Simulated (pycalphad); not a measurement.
An equivalent pycalphad script:

```python
from pycalphad import Database, equilibrium, calculate, variables as v
import numpy as np
db = Database('COST507.tdb')
comps = ['MG', 'CU', 'AL', 'VA']
phases = ['ALCU_DELTA', 'ALCU_EPSILON', 'ALCU_ETA', 'ALCU_PRIME', 'ALCU_THETA', 'ALCU_ZETA', 'ALMG_BETA', 'ALMG_EPS', 'ALMG_GAMMA', 'BCC_A2', 'CUMG2', 'FCC_A1', 'GAMMA_D83', 'GAMMA_H', 'HCP_A3', 'LAVES_C15', 'LAVES_C36', 'LIQUID', 'QPHASE', 'SPHASE', 'TAU', 'VPHASE']
eq = equilibrium(db, comps, phases, {v.X('CU'): 0.0163, v.X('AL'): 0.0261, v.T: np.arange(1050, 349, -25), v.P: 101325, v.N: 1}, output=['HM', 'SM'])
```

CALPHAD calculation (pycalphad, COST 507 light-alloy database (1999)), 1 atm. These are 1990s assessments: newer ones move some temperatures and phases. Amounts are mole fractions of atoms. Kinetics are ignored, which matters at the lower temperatures.

Results at three of the temperatures:

```
T = 1025.00 K, P = 101325 Pa, N = 1 mol of atoms
G = -50987 J/mol, H = 29040 J/mol, S = 78.08 J/(mol K)  (SER reference)
chemical potentials (J/mol): Mg -49369, Cu -104673, Al -76842
phase             fraction      x(Mg)      x(Cu)      x(Al)
LIQUID              1.0000     0.9576     0.0163     0.0261
```

```
T = 500.00 K, P = 101325 Pa, N = 1 mol of atoms
G = -18774 J/mol, H = 4425 J/mol, S = 46.40 J/(mol K)  (SER reference)
chemical potentials (J/mol): Mg -17819, Cu -60601, Al -27695
phase             fraction      x(Mg)      x(Cu)      x(Al)
HCP_A3              0.9467     0.9927   1.89e-07     0.0073
LAVES_C36           0.0533     0.3334     0.3060     0.3606
```

```
T = 475.00 K, P = 101325 Pa, N = 1 mol of atoms
G = -17632 J/mol, H = 3704 J/mol, S = 44.92 J/(mol K)  (SER reference)
chemical potentials (J/mol): Mg -16674, Cu -59338, Al -26723
phase             fraction      x(Mg)      x(Cu)      x(Al)
HCP_A3              0.9435     0.9946   8.52e-08     0.0054
LAVES_C36           0.0482     0.3333     0.3060     0.3606
QPHASE              0.0083     0.3750     0.1875     0.4375
```

Changes of the phase set, refined by bisection:

```json
[
 {"T (K)": "895.7", "phases above": "LIQUID", "phases below": "HCP_A3 + LIQUID"},
 {"T (K)": "800.6", "phases above": "HCP_A3 + LIQUID", "phases below": "HCP_A3 + LAVES_C15 + LIQUID"},
 {"T (K)": "799.6", "phases above": "HCP_A3 + LAVES_C15 + LIQUID", "phases below": "HCP_A3 + LAVES_C15"},
 {"T (K)": "691.7", "phases above": "HCP_A3 + LAVES_C15", "phases below": "HCP_A3 + LAVES_C15 + LAVES_C36"},
 {"T (K)": "672.8", "phases above": "HCP_A3 + LAVES_C15 + LAVES_C36", "phases below": "HCP_A3 + LAVES_C36"},
 {"T (K)": "495.8", "phases above": "HCP_A3 + LAVES_C36", "phases below": "HCP_A3 + LAVES_C36 + QPHASE"}
]
```

Database names, with the compositions (at.%) that they take in these runs: LAVES_C15: Cu 37-39 Mg 33 Al 27-29; LAVES_C36: Al 33-36 Cu 31-34 Mg 33; QPHASE: Al 44 Mg 38 Cu 19. HCP_A3 is hcp.
